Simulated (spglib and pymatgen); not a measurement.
```cif
data_Ba8Bi6Mg2O24
_chemical_formula_sum 'Ba8 Mg2 Bi6 O24'
_space_group_name_H-M_alt 'Im-3m'
_space_group_IT_number 229
_space_group_name_Hall '-I 4 2 3'
_cell_length_a 8.63801
_cell_length_b 8.63801
_cell_length_c 8.63801
_cell_angle_alpha 90.000
_cell_angle_beta 90.000
_cell_angle_gamma 90.000
loop_
_atom_site_label
_atom_site_type_symbol
_atom_site_symmetry_multiplicity
_atom_site_Wyckoff_symbol
_atom_site_fract_x
_atom_site_fract_y
_atom_site_fract_z
_atom_site_occupancy
Ba1 Ba 8 c 0.25000 0.25000 0.25000 1
Mg1 Mg 2 a 0.00000 0.00000 0.00000 1
Bi1 Bi 6 b 0.00000 0.00000 0.50000 1
O1 O 12 e 0.00000 0.00000 0.25260 1
O2 O 12 d 0.00000 0.25000 0.50000 1
```

**Question.** What layers does a cut along (110) meet, and what is the surface unit cell?

**Answer.** Surface mesh 7.481 Å × 7.481 Å, angle 109.5°, area 52.76 Å². The stacking repeats (up to a lateral shift) every 6.108 Å. Layers (atoms within 0.1 Å grouped), per mesh:

| layer | height (Å) | atoms | gap to next (Å) |
|---|---|---|---|
| 1 | 0.00 | Ba2 Bi Mg O2 | 1.53 |
| 2 | 1.53 | O4 | 1.52 |
| 3 | 3.05 | Ba2 Bi2 O2 | 1.52 |
| 4 | 4.57 | O4 | 1.53 |

Coordinates from mp-1147558 of the Materials Project (computed, not measured). By spglib and pymatgen, symprec 0.01 Å.
